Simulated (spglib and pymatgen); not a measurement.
The cell below is in an arbitrary setting: basis, origin, orientation and order of atoms are not standard.

```
CELL_PARAMETERS angstrom
      4.18692     0.00000     0.00000
      4.18692     0.00000     6.71304
      0.00000    -4.18692     6.71304
ATOMIC_POSITIONS crystal
  Gd 0.25368 0.13128 0.88418
  Gd 0.89796 0.98700 0.38418
  Ru 0.07582 0.80914 0.88418
  Ru 0.07582 0.30914 0.38418
  Si 0.75540 0.62956 0.88418
  Si 0.39624 0.48872 0.38418
```

### Question
Reduce this cell to its standard setting and name the space group.

### Answer
Tetragonal, point group 4/mmm, Pearson symbol tP6; the primitive cell holds 6 atoms. Sites, in one of the equivalent choices of origin:

Space group P4/nmm, origin choice 1 (No. 129); a = 4.1869 Å, b = 4.1869 Å, c = 6.7130 Å, α = 90.00°, β = 90.00°, γ = 90.00°

```
atom  site  symmetry       x       y       z
----  ----  --------  ------  ------  ------
Gd      2c       4mm  0.0000  0.5000  0.3221
Si      2c       4mm  0.5000  0.0000  0.1796
Ru      2a      -4m2  0.0000  0.0000  0.0000
```

Coordinates from mp-19875 of the Materials Project (computed, not measured). (spglib and pymatgen; tolerance 0.01 Å.)
